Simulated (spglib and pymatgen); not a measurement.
# Eu(SiPt)₂: one structure

```
Eu(SiPt)2
1.0
   -2.11980     2.11980     4.98381
    2.11980    -2.11980     4.98381
    2.11980     2.11980    -4.98381
Eu Si Pt
1 2 2
Direct
  0.50000   0.50000   0.00000
  0.87594   0.87594   0.00000
  0.12406   0.12406   0.00000
  0.75000   0.25000   0.50000
  0.25000   0.75000   0.50000
```

**Question.** Compute the reciprocal basis b1, b2, b3 (a_i·b_j = 2π δ_ij).

**Answer.** rows in 1/Å:
```
0.0000  1.4820  0.6304
1.4820  0.0000  0.6304
1.4820  1.4820  0.0000
```

Zone volume 2.769 Å⁻³.

**Question.** How many irreducible k-points remain of a Γ-centred 14×14×14 mesh, with time reversal?

**Answer.** 244 of 2744.

The structure is the DFT-relaxed one (GGA, GGA+U or r2SCAN) of Materials Project entry mp-1076931. (spglib and pymatgen; tolerance 0.01 Å.)
